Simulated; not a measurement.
## Unnamed-code run on LiCuS2 (Pnnm, 8 atoms in the cell): self-consistent single point

Computed with HSE06, default PAW files made with PBE (plane waves; the unnamed code).

The input file:

Input for the unnamed code:
```yaml
# LiCuS2
crystal:
  lattice:
    - [5.85398400, 0.00000000, 0.00000000]
    - [0.00000000, 6.53016900, 0.00000000]
    - [0.00000000, 0.00000000, 3.31187800]
  atoms:
    - { symbol: Li, position_ang: [0.00000000, 3.26508450, 1.65593900] }
    - { symbol: Li, position_ang: [2.92699200, 0.00000000, 0.00000000] }
    - { symbol: Cu, position_ang: [0.00000000, 0.00000000, 0.00000000] }
    - { symbol: Cu, position_ang: [2.92699200, 3.26508450, 1.65593900] }
    - { symbol: S, position_ang: [1.07748430, 5.57715614, 1.65593900] }
    - { symbol: S, position_ang: [4.77649970, 0.95301286, 1.65593900] }
    - { symbol: S, position_ang: [4.00447630, 4.21809736, 0.00000000] }
    - { symbol: S, position_ang: [1.84950770, 2.31207164, 0.00000000] }
basis:
  ecutwfc: 420.0
kpoints:
  mp_grid:
    grid: [3, 3, 5]
hamiltonian:
  xc: hse06
  pseudopotentials:
    kind: paw
scf:
  occupations:
    method: fixed
output:
  forces: true
  eigenvalues: true
  stress: true
```

Output, abridged:

```
WARN output.stress: scf.convergence.dr2_threshold = 1e-7 eV (the SCF's general default) is looser than the 8e-10 eV advised for a printed stress (1e-10 eV for …
WARN output.stress: scf.exx.energy_threshold = 1e-6 eV is looser than the 8e-8 eV advised for a stress under a hybrid functional (1e-8 eV for each atom of the …
WARN dft: RAYON_NUM_THREADS=1 ignored (pool sized by the plan → 1); use --threads N
Pseudopotentials: kind: paw
Pseudopotential: Li, paw, valence charge 3
Pseudopotential: Cu, paw, valence charge 19
Pseudopotential: S, paw, valence charge 6
davidson cushion auto → on  (no smearing: the cushion is to keep the highest requested band from converging to the state above it …
Crystal: 8 atoms, lattice volume = 126.605 Å³
Basis set: ecut = 420 eV, 2501 PW (Γ), exchange–correlation on 80×90×48 points (8 copies of the dense FFT grid, shifted against one another)
Bands: 42, of which v1, the nominal top of the filled ones, is band 34 counted from 1 (33 counted from 0)
Symmetry: 8 space group operations
Space group: Pnnm (ITA 58), of the structure as read, at distance tolerance 5.0e-5 Å
k-points: 12 of 45
PAW frozen core: Cu, regenerated for the run's functional, and the local potential with it
PAW frozen core: S, regenerated for the run's functional, and the local potential with it
Initial density: superposition of atomic densities (neutral atoms: chi_scale 0, normalization atom), corrected by the library's trained network
Initial wavefunctions: pseudopotential atomic-orbital guess
Eigensolver: davidson
Functional: x = pbe(κ = 0.804, μ = 0.2195149727645171), c = pbe(β = 0.06672455060314922), warm-up for x = pbe(κ = 0.804, μ = 0.2195149727645171) + 0.25 (exact − pbe) at short range (hse, ω = 0.20786987370883472 Å⁻¹), c = pbe(β = [...]
   [... inner SCF lines left out ...]
SCF 1 stopped early in 5 iterations: F = -17272.115846 eV  dr2 = 2.71e-6
Functional: x = pbe(κ = 0.804, μ = 0.2195149727645171) + 0.25 (exact − pbe) at short range (hse, ω = 0.20786987370883472 Å⁻¹), c = pbe(β = 0.06672455060314922); HSE06 as pw.x's `hse` composes it (authors' and Libxc's form: `xc: wpbeh`)
Exchange kernel: α = 0.2500, screened, ω = 0.2079 Å⁻¹, Wigner–Seitz truncation, v(0) = 1041.2608 eV·Å³, q-mesh 3×3×5, nearest image of the exchange supercell L = 16.56 Å, pair-density grid 32×36×18, without the augmentation charges, whose exchange [...]
SCF 2 stopped early in 8 iterations: F = -17272.254058 eV  dr2 = 9.73e-6
hybrid outer 1: dexx = +5.102e-2 eV, tail = 1.85e-4 eV
Exchange kernel: α = 0.2500, screened, ω = 0.2079 Å⁻¹, Wigner–Seitz truncation, v(0) = 1041.2608 eV·Å³, q-mesh 3×3×5, nearest image of the exchange supercell L = 16.56 Å, pair-density grid 32×36×18, without the augmentation charges, whose exchange [...]
SCF 3 converged in 5 iterations: F = -17272.253666 eV  dr2 = 2.65e-9
hybrid outer 2: dexx = +1.794e-6 eV, tail = 1.23e-7 eV, Δε = 6.27e-3 eV (about 1.94e-4 eV left of the loop's levels), ΔF = 2.20e-3 eV/Å (tail 9.16e-4)
Exchange kernel: α = 0.2500, screened, ω = 0.2079 Å⁻¹, Wigner–Seitz truncation, v(0) = 1041.2608 eV·Å³, q-mesh 3×3×5, nearest image of the exchange supercell L = 16.56 Å, pair-density grid 32×36×18, without the augmentation charges, whose exchange [...]
SCF 4 converged in 3 iterations: F = -17272.253656 eV  dr2 = 6.60e-10
hybrid outer 3: dexx = +6.921e-9 eV, tail = 1.92e-8 eV, Δε = 1.12e-4 eV (about 1.41e-4 eV left of the loop's levels), ΔF = 2.89e-5 eV/Å (tail 3.91e-4)
hybrid SCF converged: 3 outer / 16 inner (+5 warm-up), last move |dexx| = 6.92e-9 eV, tail = 1.92e-8 eV
Stability not checked (fock_operator)
Free energy (F): -17272.253656 eV
Frozen-core exchange: fock
Harris-Foulkes:  -17272.253656 eV  (|F-HF|=5.49e-10)
Internal energy: -17272.253656 eV  (E = F + TS)
E sigma→0 (E₀):  -17272.253656 eV
Fermi energy:    6.594022 eV
--- Per-component energies (eV) ---
  E_band       = -1390.730649
  E_kinetic    = 1071.181536
  E_local      = -12995.779868  (includes V_loc(G=0)·N_el)
  E_nonlocal   = 831.134133
  E_hartree    = 5726.170299
  E_xc         = -474.952137
  E_vxc        = -489.550899  (∫ρ·V_xc dr)
  E_exx        = -285.126753  (= α·E_x^exact, valence–valence)
  E_paw        = -5600.546753  (= ΣΔE_a)
  E_vpaw       = -689.804798  (= ΣTr[D̂ρ^β])
  E_aug_tail   = 0.000594  (compensation charges beyond the density's cutoff)
  E_ewald      = -5543.510784
  E_core_change = -0.823926  (= ΣΔE_core)
  E_smearing   = -0.000000  (= −TS)
  E_closure    = 0.000000  (closes the sum)
  Σ components = -17272.253656   (vs F -17272.253656, Δ=3.64e-12)
--- Forces (eV/Å), atoms counted from 1 ---
  atom   1  Li     0.00000000     0.00000000     0.00000000
  atom   2  Li     0.00000000    -0.00000000     0.00000000
  atom   3  Cu     0.00000000     0.00000000     0.00000000
  atom   4  Cu    -0.00000000     0.00000000     0.00000000
  atom   5  S      0.14619634    -0.09374624     0.00000000
  atom   6  S     -0.14619634     0.09374624     0.00000000
  atom   7  S      0.14619634     0.09374624     0.00000000
  atom   8  S     -0.14619634    -0.09374624     0.00000000
  max |Σ_I F_I| component: 0.00e0 eV/Å
--- Stress (GPa, compression-positive) ---
        2.949614       0.000000       0.000000
        0.000000       2.597928       0.000000
        0.000000       0.000000       3.868173
  P = ⅓ Tr σ = 3.1386 GPa (31.386 kbar)
  The stress holds the Pulay correction. Without it, at fixed plane waves, as pw.x and ABINIT print it: P = 3.0732 GPa
--- Band table (eV; the first three rows and the last of 12) ---
  k-point 0: bands = ["-112.5760", "-112.5759", "-68.5889", "-68.5888", "-68.5440", "-68.5440", "-67.8756", "-67.8756", "-41.8356", "-41.8355", "-8.9669", "-7.9053", "-6.9630", "-6.7990", "-0.2066", "0.0426", "0.9447", "0.9554", "0.9598", "1.7152", [...]
  k-point 1: bands = ["-112.5759", "-112.5759", "-68.5896", "-68.5896", "-68.5437", "-68.5437", "-67.8755", "-67.8755", "-41.8346", "-41.8345", "-8.5767", "-7.6153", "-6.7969", "-6.6593", "0.2088", "0.3752", "0.8283", "0.8737", "1.2171", "1.5469", [...]
  k-point 2: bands = ["-112.5758", "-112.5758", "-68.5908", "-68.5908", "-68.5433", "-68.5433", "-67.8753", "-67.8753", "-41.8330", "-41.8330", "-7.6660", "-7.1952", "-6.4921", "-6.4361", "-0.0704", "0.2869", "0.9834", "1.0704", "1.2593", "1.3202", [...]
  k-point 11: bands = ["-112.5758", "-112.5758", "-68.5908", "-68.5908", "-68.5433", "-68.5433", "-67.8754", "-67.8754", "-41.8330", "-41.8330", "-7.4583", "-7.3327", "-6.5146", "-6.5062", "-0.0732", "0.0643", "0.8289", "1.0072", "1.3229", "1.3785", [...]
```

The run converged, with 21 iterations in all over 4 SCF loops.

The starting cell comes from a database of computed structures (which also holds hypothetical and non-ambient phases and stackings), without a prior relaxation at this level. Its lattice was rescaled by a random factor within 2.5 % of one. With a pressure of about 3 GPa the cell is away from its equilibrium volume at this level. The unnamed code's pressure includes its estimate of the finite-basis (Pulay) stress.

Cost on one core of a shared machine: roughly 3 min.
